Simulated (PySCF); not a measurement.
Gas-phase reaction: TaF5 + 5 Cl = TaCl5 + 5 F

Energies from PySCF, thermal terms from the rigid-rotor harmonic-oscillator model, ideal gas at 1 bar. † marks an energy on the PBE0/def2-TZVP geometry and frequencies; other levels use their own. MP2 freezes the core. Open shells (unrestricted): Cl (multiplicity 2, electronic degeneracy 6), F (multiplicity 2, electronic degeneracy 6); the rest are closed-shell singlets. Spin-orbit splitting is ignored; it lowers the true energy and changes the entropy of Cl, F. B3LYP is the form with VWN-RPA correlation. Ta: scalar-relativistic def2 core potential, no spin-orbit coupling. MP2 isn't extrapolated to the basis-set limit; its ΔH°(298 K) is 895.6 kJ in def2-SVP and 851.5 kJ in def2-TZVPP. The harmonic model lacks anharmonicity and excited electronic states, which grow with temperature; levels with a mode under 35 cm⁻¹ are left out. Soft modes under 120 cm⁻¹ make the harmonic entropy rough for TaF5, TaCl5.

| level | ΔE electronic, kJ | ΔH°(298 K), kJ | ΔS°(298 K), J/K | ΔG°(1000 K), kJ |
|---|---|---|---|---|
| B3LYP/def2-TZVP† | 873 | 866 | 17 | 844 |
| HF/def2-TZVP† | 593 | 586 | 17 | 564 |
| MP2/def2-SVP† | 903 | 896 | 17 | 874 |
| MP2/def2-TZVPP† | 859 | 851 | 17 | 830 |
| PBE/def2-SVP | 926 | 918 | 16 | 897 |
| PBE/def2-TZVP† | 871 | 863 | 17 | 841 |
| PBE0/def2-SVP† | 815 | 808 | 17 | 786 |
| r2SCAN/def2-TZVP† | 810 | 803 | 17 | 781 |
| LDA/def2-TZVP† | 979 | 972 | 17 | 950 |
| ωB97X-V/def2-TZVP† | 840 | 832 | 17 | 810 |
ΔH° is lowest at HF/def2-TZVP† and highest at LDA/def2-TZVP†. No reference value is set beside these.
